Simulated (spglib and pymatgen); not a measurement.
**EuI$_{2}$: a form to analyse**

EuI2: monoclinic, a = 7.7129 Å, b = 8.2518 Å, c = 7.9519 Å, α = 90.00°, β = 98.70°, γ = 90.00°.

Problem. Compute d for (2 -1 0) and (301) and their interplanar angle.

Solution. d(2 -1 0) = 3.461 Å, d(301) = 2.318 Å, angle between normals 29.7°; both lie in the zone [-1 -2 3].

Problem. Compute d for (-2 3 1) and (1 0 -1) and their interplanar angle.

Solution. d(-2 3 1) = 2.198 Å, d(1 0 -1) = 5.940 Å, angle between normals 124.2°; both lie in the zone [-3 -1 -3].

Problem. Compute d for (001) and (-1 2 3) and their interplanar angle.

Solution. d(001) = 7.860 Å, d(-1 2 3) = 2.201 Å, angle between normals 37.2°; both lie in the zone [-2 -1 0].

Coordinates from mp-23305 of the Materials Project (computed, not measured). (spglib and pymatgen; tolerance 0.01 Å.)
